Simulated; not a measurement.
**BaNaBiWO6 (F-43m): G0W0 under other settings**

Aim: change settings of a G0W0 run on BaNaBiWO6 (F-43m) and see what moves.

Calculated with an electronic-structure code; G0W0 on PBE, plane waves, PAW; PAW set soft_1.

Most raw output is cut from this account.

## Step 1: Set-up

It takes space group F-43m (No. 216, cubic). Conventional cell: a = 8.565 Å, b = 8.565 Å, c = 8.565 Å, α = 90.00°, β = 90.00°, γ = 90.00°. Nearest to Na lie 12 O at 3.04 Å. Ba has 12 O at 3.04 Å nearest. Nearest to Bi lie 6 O at 2.35 Å. Nearest to W lie 6 O at 1.94 Å. O has 1 W at 1.94 Å and 1 Bi at 2.35 Å and 2 Ba at 3.04 Å and 2 Na at 3.04 Å nearest. Farther neighbours and most contacts between anions are not listed.

As a file:

```cif
data_structure
_symmetry_space_group_name_H-M 'P 1'
_symmetry_Int_Tables_number 1
_cell_length_a 6.0565
_cell_length_b 6.0565
_cell_length_c 6.0565
_cell_angle_alpha 60.000
_cell_angle_beta 60.000
_cell_angle_gamma 60.000
_cell_volume 157.09
loop_
_atom_site_label
_atom_site_type_symbol
_atom_site_fract_x
_atom_site_fract_y
_atom_site_fract_z
_atom_site_occupancy
Na1 Na 0.75000 0.75000 0.75000 1
Ba2 Ba 0.25000 0.25000 0.25000 1
Bi3 Bi 0.00000 0.00000 0.00000 1
W4 W 0.50000 0.50000 0.50000 1
O5 O 0.72618 0.27382 0.27382 1
O6 O 0.27382 0.72618 0.72618 1
O7 O 0.72618 0.72618 0.27382 1
O8 O 0.27382 0.27382 0.72618 1
O9 O 0.27382 0.72618 0.27382 1
O10 O 0.72618 0.27382 0.72618 1
```

The cell is the Materials Project's (PBE, PBE+U or r2SCAN) relaxed one; the ions were relaxed with PBE or PBE+U in the database cell. Spin-orbit coupling is left out unless a step names it.

## Step 2: The base run: 2×2×2 mesh, 400 empty bands, screening to 108 eV, PAW set soft_1 files

G0W0 replaces the xc potential by the self-energy, built once from these orbitals. Only a window of levels is corrected, while the sums run over the empty bands that the input names. This step takes PAW set soft_1 files.

Contents of input.yaml:

```yaml
crystal:
  lattice:
    - [0.0, 4.28260784, 4.28260784]
    - [4.28260784, 0.0, 4.28260784]
    - [4.28260784, 4.28260784, 0.0]
  atoms:
    - { symbol: Na, position: [0.75, 0.75, 0.75] }
    - { symbol: Ba, position: [0.25, 0.25, 0.25] }
    - { symbol: Bi, position: [0.0, 0.0, 0.0] }
    - { symbol: W, position: [0.5, 0.5, 0.5] }
    - { symbol: O, position: [0.7261785325, 0.2738214675, 0.2738214675] }
    - { symbol: O, position: [0.2738214675, 0.7261785325, 0.7261785325] }
    - { symbol: O, position: [0.7261785325, 0.7261785325, 0.2738214675] }
    - { symbol: O, position: [0.2738214675, 0.2738214675, 0.7261785325] }
    - { symbol: O, position: [0.2738214675, 0.7261785325, 0.2738214675] }
    - { symbol: O, position: [0.7261785325, 0.2738214675, 0.7261785325] }
kpoints:
  mp_grid: { grid: [2, 2, 2] }
hamiltonian:
  xc: pbe
  pseudopotentials: { kind: paw, paw: { folder: soft_1 } }
scf:
  occupations: { method: fixed }
gw:
  n_empty_bands: 400
  ecut_chi: 108
  qp_bands: [v3, c3]
  qp_kpoints: band_edges
  screening: { model: contour_deformation }
```

Started as:

```console
$ dft run input.yaml --threads 2 --pin off --max-ram 92160MiB --backend cuda --events-out ev --progress --plain --runs-dir out --devices 1 --max-vram 13GiB
```

It took 12 s on 1 × NVIDIA H100 80GB HBM3 (shared by 6 runs) with 2 threads of AMD EPYC 7R13 (Zen 3), shared host; peak memory 1.3 GiB.

Numbers from this step:

- bands summed: 442
- RPA ε∞ on this mesh (eigenvalues): 7.361, 7.361, 7.361
- plane waves in the screening matrix: 411
- q-points in the mesh: 8
- G0W0 gap on the mesh: 2.682 eV
- k of the valence top: 0, 0, -0.5
- k of the conduction bottom: 0, 0, -0.5
- starting gap on the mesh: 1.980 eV
- Z at the valence top: 0.7419
- Z at the conduction bottom: 0.7681
- least direct G0W0 gap on the computed points: 2.682 eV

The gap on the mesh goes from 1.98 eV to 2.68 eV, a correction of +0.70 eV. Between the two edge states, bare exchange in place of the xc potential would open the gap by 8.27 eV, and correlation takes back 7.57 eV.

## Step 3: Variant: no symmetry

Edit input.yaml of step 2 so:

```diff
@@ -16,2 +16,3 @@
     - { symbol: O, position: [0.7261785325, 0.2738214675, 0.7261785325] }
+  symmetry: { detect: false }
 kpoints:
@@ -24,4 +25,4 @@
 gw:
-  n_empty_bands: 400
-  ecut_chi: 108
+  n_empty_bands: 165
+  ecut_chi: 60
   qp_bands: [v3, c3]
```

Elapsed: 8.2 s, on 1 × NVIDIA H100 80GB HBM3 (shared by 6 runs) with 2 threads; peak memory 1.2 GiB; 9.9 s of CPU time.

The G0W0 gap on the mesh is 2.626 eV.

Against the base:

| setting | base | variant |
| --- | --- | --- |
| empty bands | 400 | 165 |
| screening cutoff (eV) | 108 | 60 |
| symmetry detection | - | false |

| quantity | variant | base |
| --- | --- | --- |
| starting gap on the mesh | 1.980 | 1.980 |
| G0W0 gap on the mesh | 2.626 | 2.682 |
| least direct G0W0 gap on the computed points | 2.626 | 2.682 |
| Z at the valence top | 0.747 | 0.742 |
| Z at the conduction bottom | 0.772 | 0.768 |

## Step 4: Variant: guard bands

Edit input.yaml of step 3 so:

```diff
@@ -16,3 +16,2 @@
     - { symbol: O, position: [0.7261785325, 0.2738214675, 0.7261785325] }
-  symmetry: { detect: false }
 kpoints:
@@ -25,4 +24,4 @@
 gw:
-  n_empty_bands: 165
-  ecut_chi: 60
+  n_empty_bands: 255
+  ecut_chi: 80
   qp_bands: [v3, c3]
@@ -30 +29,2 @@
   screening: { model: contour_deformation }
+  n_guard_bands: 0
```

Run time: 8.2 s. Hardware: 1 × NVIDIA H100 80GB HBM3 (shared by 6 runs) with 2 threads; peak memory 1.2 GiB; 7.4 s of CPU time.

The G0W0 gap on the mesh is 2.633 eV.

Against the base:

| setting | base | variant |
| --- | --- | --- |
| empty bands | 400 | 255 |
| screening cutoff (eV) | 108 | 80 |
| n guard bands | - | 0 |

| quantity | variant | base |
| --- | --- | --- |
| starting gap on the mesh | 1.980 | 1.980 |
| G0W0 gap on the mesh | 2.633 | 2.682 |
| least direct G0W0 gap on the computed points | 2.633 | 2.682 |
| Z at the valence top | 0.744 | 0.742 |
| Z at the conduction bottom | 0.770 | 0.768 |

## Step 5: Outcome

```yaml
base: 2.68 eV, 12 s
no_symmetry: 2.63 eV, 8.2 s
guard_bands: 2.63 eV, 8.2 s
```

No symmetry: the gap moves by −0.06 eV. The variant differs from the base in empty bands, screening cutoff and symmetry detection together, so the change can't be laid to one of them. Symmetry itself changes the cost, not the physics. Guard bands: the gap moves by −0.05 eV. The variant differs from the base in empty bands, screening cutoff and n guard bands together, so the change can't be laid to one of them. All runs here use a coarse mesh and modest cutoffs; they test settings and are not final values. The 2×2×2 mesh is coarse for this cell (its supercell is 12 Å along the shortest edge). The RPA ε∞ on it, from the PBE start, is 7.36; such meshes misread the long-range screening, most where the gap is narrow. Where an edge is built on 6p states of lead, bismuth or thallium, scalar-relativistic gaps usually stand too wide, by a few tenths to over one eV. The many-body steps are scalar-relativistic: spin-orbit coupling is not in them.

[Paths, hosts, dates, memory and timing lines, banners, echoed tables and standing remarks are left out of the program output.]

[Logs are printed without paths, hosts, clocks, repeated set-up lines and the standing remarks that a program may print on its own settings, such as how far it seeks lower states.]

[Runs of the session that timed out or met a known fault of the program may be left out.]

[Cells called generated may have been cut or substituted from an entry of the Crystallography Open Database or the Materials Project.]

[Hosts, paths, dates, database ids (printed as entryN), source tags and the programs' standing remarks are cut or masked in the printed files.]
